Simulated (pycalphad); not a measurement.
Computed with pycalphad from the COST 507 light-alloy database (1999), at 1 atm. The database dates from 1999; later assessments differ in places, in temperatures and in the compounds included. Phase fractions are per mole of atoms.

**Question.** Compare equilibrium and Scheil-Gulliver solidification of Sn-2.2Zn-82Al (at.%).

**Answer.** Both start at the liquidus, 869 K. In full equilibrium the last liquid goes at 486 K (range 383 K), and at 450 K the alloy holds FCC_A1 + BCT_A5. With no diffusion in the solid (Scheil-Gulliver, steps of 2 K) the liquid lasts to an invariant point at 471 K (range 398 K), where the last 0.10 of it freezes; the solid then holds FCC_A1 0.83, BCT_A5 0.16, HCP_ZN 0.01.

| last step ahead of the change, T (K) | liquid left there | liquid composition there (at.%) | solids forming below it |
|---|---|---|---|
| 869 | 1.00 | 2.2 Zn, 82.0 Al | FCC_A1 |
| 484 | 0.17 | 7.9 Zn, 1.4 Al | BCT_A5 + FCC_A1 |
| 471 | 0.10 | 13.4 Zn, 1.2 Al | BCT_A5 + FCC_A1 + HCP_ZN |
Solids once formed stay as they are in this model, so peritectic reactions do not proceed; the changes are located to one step.

FCC_A1 is fcc; HCP_ZN is hcp (Zn); BCT_A5 is bct (Sn).
